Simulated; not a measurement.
Worked example: self-consistent single point of SbPd3 (P1, 8 atoms in the cell) in the unnamed code

Level of theory: PBE (plane waves, PAW; the unnamed code).

Input as run:

Input for the unnamed code:
```yaml
# SbPd3
crystal:
  lattice:
    - [4.80155800, 0.00000000, 0.00000000]
    - [0.00000000, 4.80155800, 0.00000000]
    - [0.00000000, 0.00000000, 4.80155800]
  atoms:
    - { symbol: Pd, position: [0.25767400, 0.00476900, 0.49499700] }
    - { symbol: Pd, position: [0.75127300, -0.00425600, 0.50402600] }
    - { symbol: Pd, position: [-0.00031100, 0.50384800, 0.24957600] }
    - { symbol: Pd, position: [-0.00106800, 0.50401000, 0.74670600] }
    - { symbol: Pd, position: [0.49654400, 0.25008400, 0.00154700] }
    - { symbol: Pd, position: [0.49489600, 0.75022500, 0.00138800] }
    - { symbol: Sb, position: [-0.00695100, -0.00695900, 0.00054000] }
    - { symbol: Sb, position: [0.50794300, 0.49827900, 0.50122100] }
kpoints:
  mp_grid: { grid: [5, 5, 5] }
hamiltonian:
  xc: pbe
  pseudopotentials: { kind: paw }
scf:
  occupations: { method: cold, width: 0.0147 Ry }
output:
  forces: true
  eigenvalues: true
  stress: true
```

Output (repeated stretches shortened):

```
WARN basis.ecutwfc = 420 eV, the default
WARN dft: RAYON_NUM_THREADS=1 ignored (pool sized by the plan → 1); use --threads N
Pseudopotentials: kind: paw
Pseudopotential: Pd, paw, valence charge 18
Pseudopotential: Sb, paw, valence charge 15
Crystal: 8 atoms, lattice volume = 110.700 Å³
Basis set: ecut = 420 eV, 2109 PW (Γ), exchange–correlation on 72×72×72 points (8 copies of the dense FFT grid, shifted against one another)
Bands: 83, of which v1, the nominal top of the filled ones, is band 69 counted from 1 (68 counted from 0)
Symmetry: 1 space group operations
Space group: P1 (ITA 1), of the structure as read, at distance tolerance 4.8e-5 Å
k-points: 63 of 125 (time reversal used)
Initial density: superposition of atomic densities (neutral atoms: chi_scale 0, normalization atom), corrected by the library's trained network
Initial wavefunctions: pseudopotential atomic-orbital guess
Eigensolver: davidson
Functional: x = pbe(κ = 0.804, μ = 0.2195149727645171), c = pbe(β = 0.06672455060314922)
SCF iter   1: F=—  HF=-54804.751005 eV  |F-HF|=—  |Δ(HF+E_count)|=         —  Δρ=4.46e-3  dr2=1.08e-2  ethr=1.77e-3  ⟨swp⟩=5.1  Hψ=18658  notcnv=0  defer=41
all-band conjugate gradients solve this SCF's bands
preconditioner: auto → Kerker (q_TF=auto, 2.830 Å⁻¹)
SCF iter   2: F=—  HF=-54804.752225 eV  |F-HF|=—  |Δ(HF+E_count)|=   1.22e-3  S|Δr|=    0.00e0  Δρ=2.55e-3  dr2=4.51e-3  ethr=7.86e-6  ⟨swp⟩=2.0  Hψ=7129  notcnv=0  defer=44
SCF iter   3: F=—  HF=-54804.751978 eV  |F-HF|=—  |Δ(HF+E_count)|=   2.47e-4  S|Δr|=    0.00e0  Δρ=4.05e-4  dr2=2.66e-4  ethr=3.27e-6  ⟨swp⟩=2.0  Hψ=6916  notcnv=0  defer=44
SCF iter   4: F=—  HF=-54804.751894 eV  |F-HF|=—  |Δ(HF+E_count)|=   8.36e-5  S|Δr|=    0.00e0  Δρ=1.20e-4  dr2=2.68e-5  ethr=1.93e-7  ⟨swp⟩=2.1  Hψ=7046  notcnv=0  defer=44
SCF iter   5: F=—  HF=-54804.751872 eV  |F-HF|=—  |Δ(HF+E_count)|=   2.22e-5  S|Δr|=    0.00e0  Δρ=3.38e-5  dr2=5.62e-7  ethr=1.95e-8  ⟨swp⟩=2.0  Hψ=7083  notcnv=0  defer=44
SCF iter   6: F=-54804.751872 eV  HF=-54804.751872 eV  |F-HF|=3.87e-8  |Δ(HF+E_count)|=   6.33e-8  S|Δr|=    0.00e0  Δρ=8.78e-6  dr2=6.68e-8  ethr=7.25e-11  ⟨swp⟩=9.0  Hψ=23473  notcnv=0
SCF 1 converged in 6 iterations: F = -54804.751872 eV  dr2 = 6.68e-8
SCF converged after 6 iterations
Stability not checked (fill_not_monotonic)
Free energy (F): -54804.751872 eV
Harris-Foulkes:  -54804.751872 eV  (|F-HF|=3.87e-8)
Internal energy: -54804.775159 eV  (E = F + TS)
E sigma→0 (E₀):  -54804.759634 eV
Entropy (-TS):   0.023287 eV (2.911 meV/atom)
Fermi energy:    23.044202 eV
Step filling:    the computed levels leave a gap of 0.0093 eV = 0.0 smearing widths
--- Per-component energies (eV) ---
  E_band       = -520.274592
  E_kinetic    = 3552.869159
  E_local      = -11954.256262  (includes V_loc(G=0)·N_el)
  E_nonlocal   = 2042.470282
  E_hartree    = 5160.526001
  E_xc         = -1308.540909
  E_vxc        = -1489.500145  (∫ρ·V_xc dr)
  E_paw        = -31669.736686  (= ΣΔE_a)
  E_vpaw       = -2992.926940  (= ΣTr[D̂ρ^β])
  E_aug_tail   = 0.001347  (compensation charges beyond the density's cutoff)
  E_ewald      = -20628.108092
  E_smearing   = 0.023287  (= −TS)
  E_closure    = 0.000000  (closes the sum)
  Σ components = -54804.751872   (vs F -54804.751872, Δ=0.00e0)
--- Forces (eV/Å), atoms counted from 1 ---
  atom   1  Pd    -1.11388303    -0.02568115     0.11983380
  atom   2  Pd     0.94561438     0.12246672    -0.02304831
  atom   3  Pd     0.18470488    -0.37292040    -0.40575948
  atom   4  Pd     0.27512657    -0.37282794     0.49061354
  atom   5  Pd    -0.01469749     0.01429036    -0.06597711
  atom   6  Pd    -0.05426857    -0.08519586    -0.05241116
  atom   7  Sb     0.29666653     0.66991805    -0.05314056
  atom   8  Sb    -0.51925970     0.04998422    -0.01012035
  max |Σ_I F_I| component: 3.40e-5 eV/Å
--- Stress (GPa, compression-positive) ---
       52.027204       0.044401       0.181251
        0.044401      52.104971      -0.033977
        0.181251      -0.033977      51.729233
  P = ⅓ Tr σ = 51.9538 GPa (519.538 kbar)
  The stress holds the Pulay correction. Without it, at fixed plane waves, as pw.x and ABINIT print it: P = 51.8239 GPa
--- Band table (eV; the first three rows and the last of 63) ---
  k-point 0: bands = ["-61.6190", "-61.5964", "-61.5879", "-61.4893", "-61.4859", "-61.4755", "-27.8429", "-27.8392", "-27.7836", "-27.4522", "-27.4500", "-27.4412", "-27.3307", "-27.3214", "-27.3084", "-27.2948", "-27.2784", "-27.2745", "-27.2535", [...]
  k-point 1: bands = ["-61.6168", "-61.5955", "-61.5811", "-61.4994", "-61.4859", "-61.4756", "-27.8391", "-27.8161", "-27.7332", "-27.4485", "-27.4440", "-27.4323", "-27.3388", "-27.3228", "-27.3139", "-27.2949", "-27.2805", "-27.2664", "-27.2580", [...]
  k-point 2: bands = ["-61.6137", "-61.5964", "-61.5578", "-61.5251", "-61.4859", "-61.4756", "-27.8322", "-27.8199", "-27.5308", "-27.4456", "-27.4387", "-27.3995", "-27.3584", "-27.3285", "-27.3226", "-27.2960", "-27.2819", "-27.2729", "-27.2620", [...]
  k-point 62: bands = ["-61.5954", "-61.5857", "-61.5815", "-61.5001", "-61.4977", "-61.4944", "-27.7510", "-27.7394", "-27.5482", "-27.4276", "-27.4188", "-27.3971", "-27.3684", "-27.3380", "-27.3306", "-27.3007", "-27.2792", "-27.2681", [...]
```

The run converged in 6 iterations.

The starting cell was generated: these elements placed on a structure prototype, without a prior relaxation; it need not be a known phase or ordering of this composition. Its atoms were displaced at random from the sites of space group no. 223. Spin-orbit coupling is off. Spin polarisation is off. With a pressure of about 52 GPa the cell is away from its equilibrium volume at this level. Forces in this geometry exceed 1 eV/Å. The unnamed code's pressure includes its estimate of the finite-basis (Pulay) stress.
